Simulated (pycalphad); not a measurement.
Computed with pycalphad from the COST 507 light-alloy database (1999), at 1 atm. The database dates from 1999; later assessments differ in places, in temperatures and in the compounds included. Diffusion is slow at the low end, where real alloys seldom reach equilibrium.

**Question.** How does the equilibrium phase assembly of Zr-8.821Sn (wt.%) change on cooling from 1727 °C to 227 °C?

**Answer.** 
```json
[
 {"T (°C)": "1725.1", "phases above": "liquid", "phases below": "bcc + liquid"},
 {"T (°C)": "1687.1", "phases above": "bcc + liquid", "phases below": "bcc"},
 {"T (°C)": "1171.9", "phases above": "bcc", "phases below": "bcc + SNZR4"},
 {"T (°C)": "980.8", "phases above": "bcc + SNZR4", "phases below": "hcp + SNZR4"}
]
```
Changes were sought between steps of 50 K, so a narrower field can be missed.

Database names, with the compositions (at.%) that they take in these runs: SNZR4: Zr 80 Sn 20.
